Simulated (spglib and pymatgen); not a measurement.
Simulated powder pattern, Cu Kα1, λ = 1.54056 Å (kinematic, ideal powder, no thermal factors, no anomalous dispersion; the 14 strongest lines at most, above 1 %, up to 2θ = 90°):

```csv
2θ (°),I/Imax (%)
28.66,41
29.92,89
31.43,38
31.79,100
36.43,34
37.15,79
37.31,27
38.63,38
43.04,24
44.53,28
49.43,21
53.01,22
59.34,24
64.44,19
```

Question: To which candidate does the pattern belong?
(A) CeCuSn, P6₃/mmc (No. 194), a = b = 4.5563 Å, c = 8.0209 Å, α = β = 90.00°, γ = 120.00°
(B) La(Sn3Ru2)2, I-42m (No. 121), a = b = 6.9366 Å, c = 9.8168 Å, α = β = γ = 90.00°
(C) CeSnRu, C2/m (No. 12), a = 11.7945 Å, b = 4.8367 Å, c = 9.9887 Å, α = γ = 90.00°, β = 105.33°
(D) Ce(Sn3Ru2)2, I-42m (No. 121), a = b = 6.8984 Å, c = 9.8103 Å, α = β = γ = 90.00°

Answer: C, CeSnRu, C2/m (No. 12), a = 11.7945 Å, b = 4.8367 Å, c = 9.9887 Å, α = γ = 90.00°, β = 105.33°

Other candidates: Ce(Sn3Ru2)2, DFT-relaxed, Materials Project mp-20752; CeCuSn, DFT-relaxed, Materials Project mp-22761; La(Sn3Ru2)2, DFT-relaxed, Materials Project mp-1206665.

The structure is the DFT-relaxed one (GGA, GGA+U or r2SCAN) of Materials Project entry mp-610687. By spglib and pymatgen, symprec 0.01 Å.
